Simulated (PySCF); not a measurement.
Gas-phase reaction: 3 AlH₂Cl + AlCl → Al₂H₆ + 2 AlCl₂

Energies from PySCF, thermal terms from the rigid-rotor harmonic-oscillator model, ideal gas at 1 bar. † marks an energy on the PBE0/def2-TZVP geometry and frequencies. MP2 and CCSD(T) freeze the core. Open shells (unrestricted): AlCl₂ (multiplicity 2); the rest are closed-shell singlets. AlH₂Cl, Al₂H₆: computed as isolated molecules; such fragments, hydroxides, amides, oligomers or adducts are transient or little studied in the gas. MP2 isn't extrapolated to the basis-set limit; its ΔH°(298 K) is 63.4 kJ in def2-SVP and 57.5 kJ in def2-TZVPP. CCSD(T) isn't extrapolated to the basis-set limit; its ΔH°(298 K) is 78.8 kJ in def2-SVP and 72.1 kJ in def2-TZVPP. The harmonic model lacks anharmonicity and excited electronic states, which grow with temperature; levels with a mode under 35 cm⁻¹ are left out.

ΔH° and ΔS° at 298 K: BLYP/def2-TZVP† 84 kJ, -133 J/K; CCSD(T)/def2-SVP† 79 kJ, -133 J/K; HF/def2-TZVP† 41 kJ, -133 J/K; MP2/def2-SVP† 63 kJ, -133 J/K; MP2/def2-TZVPP† 58 kJ, -133 J/K; PBE0/def2-QZVP† 38 kJ, -133 J/K.

### Question
With the heat capacities included, give log10 K (1 bar) at 600, 1400, 1600, 2000, 2500 K from BLYP/def2-TZVP†, CCSD(T)/def2-SVP†, HF/def2-TZVP†, MP2/def2-SVP†, MP2/def2-TZVPP†, PBE0/def2-QZVP†.

### Answer
| T (K) | BLYP/def2-TZVP† | CCSD(T)/def2-SVP† | HF/def2-TZVP† | MP2/def2-SVP† | MP2/def2-TZVPP† | PBE0/def2-QZVP† |
|---|---|---|---|---|---|---|
| 600 | -14.2 | -13.8 | -10.5 | -12.4 | -11.9 | -10.3 |
| 1400 | -9.9 | -9.7 | -8.3 | -9.1 | -8.9 | -8.2 |
| 1600 | -9.4 | -9.3 | -8.0 | -8.8 | -8.6 | -7.9 |
| 2000 | -8.8 | -8.7 | -7.7 | -8.3 | -8.1 | -7.6 |
| 2500 | -8.3 | -8.1 | -7.4 | -7.8 | -7.7 | -7.3 |
